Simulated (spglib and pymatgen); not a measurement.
Space group Im-3 (No. 204); a = 7.487 Å, b = 7.487 Å, c = 7.487 Å, α = 90.00°, β = 90.00°, γ = 90.00°

```
atom  site  symmetry       x       y       z
----  ----  --------  ------  ------  ------
Nd      2a      m-3.  0.0000  0.0000  0.0000
Fe      8c      .-3.  0.2500  0.2500  0.2500
Cu      6b     mmm..  0.0000  0.0000  0.5000
O      24g       m..  0.0000  0.1656  0.3104
```

Generate every atomic position in the conventional cell.

40 atoms, in fractional coordinates:

| atom | x | y | z |
|---|---|---|---|
| Nd | 0.0000 | 0.0000 | 0.0000 |
| Nd | 0.5000 | 0.5000 | 0.5000 |
| Fe | 0.2500 | 0.2500 | 0.2500 |
| Fe | 0.2500 | 0.2500 | 0.7500 |
| Fe | 0.2500 | 0.7500 | 0.2500 |
| Fe | 0.2500 | 0.7500 | 0.7500 |
| Fe | 0.7500 | 0.2500 | 0.2500 |
| Fe | 0.7500 | 0.2500 | 0.7500 |
| Fe | 0.7500 | 0.7500 | 0.2500 |
| Fe | 0.7500 | 0.7500 | 0.7500 |
| Cu | 0.0000 | 0.0000 | 0.5000 |
| Cu | 0.0000 | 0.5000 | 0.0000 |
| Cu | 0.0000 | 0.5000 | 0.5000 |
| Cu | 0.5000 | 0.0000 | 0.0000 |
| Cu | 0.5000 | 0.0000 | 0.5000 |
| Cu | 0.5000 | 0.5000 | 0.0000 |
| O | 0.0000 | 0.1656 | 0.3104 |
| O | 0.0000 | 0.1656 | 0.6896 |
| O | 0.0000 | 0.8344 | 0.3104 |
| O | 0.0000 | 0.8344 | 0.6896 |
| O | 0.1656 | 0.3104 | 0.0000 |
| O | 0.1656 | 0.6896 | 0.0000 |
| O | 0.1896 | 0.5000 | 0.3344 |
| O | 0.1896 | 0.5000 | 0.6656 |
| O | 0.3104 | 0.0000 | 0.1656 |
| O | 0.3104 | 0.0000 | 0.8344 |
| O | 0.3344 | 0.1896 | 0.5000 |
| O | 0.3344 | 0.8104 | 0.5000 |
| O | 0.5000 | 0.3344 | 0.1896 |
| O | 0.5000 | 0.3344 | 0.8104 |
| O | 0.5000 | 0.6656 | 0.1896 |
| O | 0.5000 | 0.6656 | 0.8104 |
| O | 0.6656 | 0.1896 | 0.5000 |
| O | 0.6656 | 0.8104 | 0.5000 |
| O | 0.6896 | 0.0000 | 0.1656 |
| O | 0.6896 | 0.0000 | 0.8344 |
| O | 0.8104 | 0.5000 | 0.3344 |
| O | 0.8104 | 0.5000 | 0.6656 |
| O | 0.8344 | 0.3104 | 0.0000 |
| O | 0.8344 | 0.6896 | 0.0000 |

Coordinates from mp-1189790 of the Materials Project (computed, not measured). By spglib and pymatgen, symprec 0.01 Å.
